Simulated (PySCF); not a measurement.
Gas-phase reaction: Si2H6 + 2 SiHF3 = 4 SiH2 + 3 F2

Computed with PySCF and rigid-rotor harmonic-oscillator thermochemistry at 1 bar. † marks an energy on the PBE0/def2-TZVP geometry and frequencies; other levels use their own. CCSD(T) freezes the core. 6-31G* has spherical d functions here. All species are closed-shell singlets. B3LYP is the form with VWN-RPA correlation. CCSD(T) isn't extrapolated to the basis-set limit; its ΔH°(298 K) is 3164.3 kJ in def2-SVP and 3348.6 kJ in def2-TZVPP. The harmonic model lacks anharmonicity and excited electronic states, which grow with temperature; levels with a mode under 35 cm⁻¹ are left out. Internal rotation in Si2H6 is treated as a harmonic vibration of one conformer, which makes the entropy rough.

```tsv
level	ΔE electronic, kJ	ΔH°(298 K), kJ	ΔS°(298 K), J/K	ΔG°(2500 K), kJ
B3LYP/6-31G*	3254	3194	607	1740
B3LYP/def2-TZVP†	3353	3296	606	1850
BLYP/def2-TZVP†	3212	3155	606	1709
CCSD(T)/def2-SVP†	3222	3164	606	1719
HF/6-31G*	3443	3382	611	1911
M06-2X/def2-TZVP†	3496	3439	606	1993
PBE/def2-SVP	3183	3126	603	1690
PBE/def2-TZVP†	3284	3226	606	1781
PBE0/def2-SVP†	3295	3237	606	1792
ωB97X-V/def2-TZVP†	3441	3383	606	1938
```
ΔH° is lowest at PBE/def2-SVP and highest at M06-2X/def2-TZVP†. No reference value is set beside these.
